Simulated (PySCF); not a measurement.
C2H3ClO2Si.

```xyz
9

Cl     2.0116    -0.4505     0.0000
Si     0.2893     0.6557     0.0000
O     -0.7458     0.2065     1.2459
C     -1.8214    -0.4309     0.6697
C     -1.8214    -0.4309    -0.6697
O     -0.7458     0.2065    -1.2459
H      0.6520     2.0825     0.0000
H     -2.5549    -0.8684     1.3448
H     -2.5549    -0.8684    -1.3448
```
Charge 0, spin multiplicity 1.

Coordinates come from a PBE0-D3(BJ)/def2-SVP optimisation. This is a generated structure with no PubChem entry under its InChIKey; it may be hypothetical.

Computed with PBE0/pcSseg-1 run with PySCF. Non-relativistic, no solvent.

Computed absolute GIAO shielding of each atom: isotropic value and principal components (ppm):
```csv
atom,σ(iso),σ11,σ22,σ33,span
Cl1,825.0,676.1,783.7,1015.3,339.2
Si2,354.4,337.5,360.0,365.8,28.3
O3,201.4,138.5,186.2,279.5,141.0
C4,45.9,-45.9,76.3,107.4,153.3
C5,45.9,-45.9,76.3,107.4,153.3
O6,201.4,138.5,186.2,279.5,141.0
H7,25.5,21.4,23.3,31.8,10.5
H8,24.6,22.6,24.9,26.2,3.6
H9,24.6,22.6,24.9,26.2,3.6
```
